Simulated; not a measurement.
Worked sum: energy of one spin order of CrClO (Pmmn) over another

Subject: the energy of one spin order of CrClO (Pmmn) over another. The value is E(A) − E(B), in meV per atom.

A: CrClO (Pmmn), 6 atoms in the cell; this is a cell whose start was taken from, or built on, an entry of a structure database, and that this text hasn't matched to a measured one; spin state with PBE: moments up on 1 and down on 1 atoms, net moment 0.0 μB a cell.
```
CrClO
1.0
    3.18961     0.00000     0.00000
    0.00000     3.88008     0.00000
    0.00000     0.00000     7.71699
Cr Cl O
2 2 2
Direct
  0.00000   0.00000   0.10621
  0.50000   0.50000   0.89379
  0.00000   0.50000   0.67487
  0.50000   0.00000   0.32513
  0.50000   0.00000   0.94442
  0.00000   0.50000   0.05558
```
Directions of the spins, in the order of the atoms (0 for none): + - 0 0 0 0.

B: CrClO (Pmmn), 6 atoms in the cell; this is a cell whose start was taken from, or built on, an entry of a structure database, and that this text hasn't matched to a measured one; spin state with PBE: parallel moments, net moment 6.0 μB a cell.
```xyz
6
Lattice="3.1893 0.0000 0.0000 0.0000 3.8575 0.0000 0.0000 0.0000 7.7919" Properties=species:S:1:pos:R:3 pbc="T T T"
Cr     0.0000     0.0000     0.8501
Cr     1.5947     1.9288     6.9418
Cl     0.0000     1.9288     5.2525
Cl     1.5947     0.0000     2.5394
O      1.5947     0.0000     7.3785
O      0.0000     1.9288     0.4134
```

Setting: static, neutral cells (PAW) whose structures rest at the PBE+D3(BJ) level. The program runs with its default PAW set. Other levels take these structures. The lattices are those relaxed with PBE+D3(BJ), so at other levels the solids can be strained, which adds to the spread. No Hubbard U is applied. Spin states are those reached from the starting moments, not proven ground states.

Total energies of the cells in eV, at zero smearing width. They compare only within one column; the weights balance every element.

| cell | atoms | weight | r2SCAN+D4 | RPBE |
|---|---|---|---|---|
| A: CrClO (Pmmn) | 6 | +1 | -10077.11044 | -10073.96583 |
| B: CrClO (Pmmn) | 6 | −1 | -10077.12290 | -10073.97991 |

r2SCAN+D4: (-10077.11044) − (-10077.12290) = 0.012 eV; dividing by 6 atoms gives 2 meV/atom.

RPBE: (-10073.96583) − (-10073.97991) = 0.014 eV; dividing by 6 atoms gives 2 meV/atom.
